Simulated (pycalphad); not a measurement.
Computed with pycalphad from the COST 507 light-alloy database (1999), at 1 atm. The data set is of 1999 and partly superseded. Amounts are mole fractions of atoms.

**Question.** Give the equilibrium state of Al-24.88Sn (wt.%) at 750 K.

**Answer.** 
```
T = 750.00 K, P = 101325 Pa, N = 1 mol of atoms
G = -29042 J/mol, H = 13322 J/mol, S = 56.49 J/(mol K)  (SER reference)
chemical potentials (J/mol): Al -27479, Sn -49807
phase             fraction      x(Al)      x(Sn)
FCC_A1              0.9113     0.9989     0.0011
LIQUID              0.0887     0.2215     0.7785
```

**Question.** Give the equilibrium state of Al-24.88Sn (wt.%) at 450 K.

**Answer.** fcc, fraction 0.930, with <0.01 Sn wt.%; bct (Sn), fraction 0.070, with 99.89 Sn wt.%.

FCC_A1 is fcc.
